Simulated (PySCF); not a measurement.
Gas-phase reaction: 3 AlHCl2 = 2 AlCl2 + HCl + AlH2Cl

Energies from PySCF, thermal terms from the rigid-rotor harmonic-oscillator model, ideal gas at 1 bar. † marks an energy on the PBE0/def2-TZVP geometry and frequencies; other levels use their own. MP2 and CCSD(T) freeze the core. Open shells (unrestricted): AlCl2 (multiplicity 2); the rest are closed-shell singlets. AlHCl2, AlH2Cl: computed as isolated molecules; such fragments, hydroxides, amides, oligomers or adducts are transient or little studied in the gas. MP2 isn't extrapolated to the basis-set limit; its ΔH°(298 K) is 422.6 kJ in def2-SVP and 415.5 kJ in def2-TZVPP. CCSD(T) isn't extrapolated to the basis-set limit; its ΔH°(298 K) is 419.4 kJ in def2-SVP and 413.2 kJ in def2-TZVPP. The harmonic model lacks anharmonicity and excited electronic states, which grow with temperature; levels with a mode under 35 cm⁻¹ are left out.

```
level               ΔE electronic, kJ  ΔH°(298 K), kJ  ΔS°(298 K), J/K  ΔG°(1000 K), kJ
------------------  -----------------  --------------  ---------------  ---------------
BLYP/def2-TZVP†                   381             377              154              227
CCSD(T)/def2-SVP†                 423             419              154              269
M06-2X/def2-TZVP†                 399             396              154              246
MP2/def2-SVP†                     426             423              154              272
MP2/def2-TZVPP†                   419             416              154              265
PBE0/def2-QZVP†                   391             388              154              237
PBE0/def2-SVP†                    409             406              154              255
PBE0/def2-TZVP                    394             391              154              240
r2SCAN/def2-TZVP†                 399             396              154              245
ωB97M-V/def2-TZVP†                435             431              154              281
```
ΔH° is lowest at BLYP/def2-TZVP† and highest at ωB97M-V/def2-TZVP†. No reference value is set beside these.
